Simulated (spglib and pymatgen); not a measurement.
# Bi₂O₃ in P6₃mc

Space group P6₃mc (No. 186); a = 7.6707 Å, b = 7.6707 Å, c = 5.9256 Å, α = 90.00°, β = 90.00°, γ = 120.00°

| atom | site | symmetry | x | y | z |
|---|---|---|---|---|---|
| Bi | 6c | .m. | 0.1760 | 0.3520 | 0.2267 |
| Bi | 2b | 3m. | 0.6667 | 0.3333 | 0.2279 |
| O | 6c | .m. | 0.5381 | 0.0762 | 0.0077 |
| O | 6c | .m. | 0.2557 | 0.1278 | 0.3360 |

Question: Decompose the zone-centre vibrations into irreducible representations and say which are IR or Raman active.

Answer: Point group 6mm, 20 atoms in the primitive cell, 60 modes. Γ = 7A1 + 3A2 + 7B1 + 3B2 + 10E1 + 10E2. Acoustic: A1 + E1. IR active: 6A1 + 9E1. Raman active: 6A1 + 9E1 + 10E2. Silent: 3A2 + 7B1 + 3B2. (Labels as in phonopy's character tables, standard setting.)

Structure: Materials Project mp-1188316, relaxed with DFT. By spglib and pymatgen, symprec 0.01 Å.
